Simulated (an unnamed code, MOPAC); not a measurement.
Breaking a bond: NaH, singlet.

Computed with: AM1, restricted, heats of formation (MOPAC); RKS-PBE0 = restricted PBE0/def2-TZVP run with the unnamed code; UCCSD = CCSD on UHF/def2-TZVP, frozen core (unnamed code); UKS-PBE0 = unrestricted PBE0/def2-TZVP (unnamed code).

Energies are in eV, each relative to the lowest point of its own curve near equilibrium.

```csv
R / Å,AM1,RKS-PBE0,UCCSD,UKS-PBE0
1.42,1.735,0.941,1.045,0.941
1.52,0.957,0.515,0.583,0.515
1.61,0.493,0.265,0.309,0.265
1.68,0.254,0.137,0.167,0.137
1.76,0.087,0.048,0.065,0.048
1.84,0.011,0.007,0.012,0.007
1.89,0.000,0.000,0.000,0.000
1.95,0.018,0.008,0.002,0.008
2.03,0.083,0.041,0.027,0.041
2.07,0.131,0.065,0.047,0.065
2.22,0.370,0.188,0.157,0.188
2.39,0.710,0.370,0.322,0.370
2.57,1.099,0.584,0.519,0.584
2.85,1.690,0.927,0.828,0.922
3.13,2.217,1.254,1.105,1.193
3.41,2.668,1.550,1.330,1.393
3.72,3.083,1.837,1.509,1.548
4.22,3.599,2.211,1.669,1.695
4.69,3.954,2.477,1.731,1.751
5.17,4.224,2.682,1.756,1.763
5.69,4.441,2.844,1.766,1.767
6.56,4.693,3.021,1.769,1.768
7.61,4.890,3.139,1.770,1.768
```

At the longest distance, 7.61 Å, AM1 lies highest above its minimum (4.890 eV) and UKS-PBE0 lowest (1.768 eV).

The restricted form behind AM1, RKS-PBE0 keeps the bonding electrons paired and can't separate into open-shell fragments. The unrestricted determinant behind UCCSD is spin-contaminated at 2.39 to 7.61 Å (<S²> up to 1.0, against 0.00 for a pure singlet). With two correlated electrons CCSD is exact in the basis where it finds the lowest root (UCCSD). The unrestricted determinant behind UKS-PBE0 is spin-contaminated at 2.85 to 7.61 Å (<S²> up to 1.0, against 0.00 for a pure singlet).
